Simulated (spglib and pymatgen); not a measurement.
Space group R-3m, hexagonal axes (No. 166); a = b = 3.374 Å, c = 18.590 Å, α = β = 90.00°, γ = 120.00°

```json
[
 {"atom": "Lu", "site": "3b", "symmetry": "-3m", "x": "0.0000", "y": "0.0000", "z": "0.5000"},
 {"atom": "Ag", "site": "3a", "symmetry": "-3m", "x": "0.0000", "y": "0.0000", "z": "0.0000"},
 {"atom": "O", "site": "6c", "symmetry": "3m", "x": "0.0000", "y": "0.0000", "z": "0.1111"}
]
```

Task: Expand the sites to the full conventional cell.

Result: 12 atoms, in fractional coordinates:

| atom | x | y | z |
|---|---|---|---|
| Lu | 0.0000 | 0.0000 | 0.5000 |
| Lu | 0.3333 | 0.6667 | 0.1667 |
| Lu | 0.6667 | 0.3333 | 0.8333 |
| Ag | 0.0000 | 0.0000 | 0.0000 |
| Ag | 0.3333 | 0.6667 | 0.6667 |
| Ag | 0.6667 | 0.3333 | 0.3333 |
| O | 0.0000 | 0.0000 | 0.1111 |
| O | 0.0000 | 0.0000 | 0.8889 |
| O | 0.3333 | 0.6667 | 0.5556 |
| O | 0.3333 | 0.6667 | 0.7778 |
| O | 0.6667 | 0.3333 | 0.2222 |
| O | 0.6667 | 0.3333 | 0.4444 |

Coordinates from mp-1018025 of the Materials Project (computed, not measured). Worked out with spglib and pymatgen to 0.01 Å.
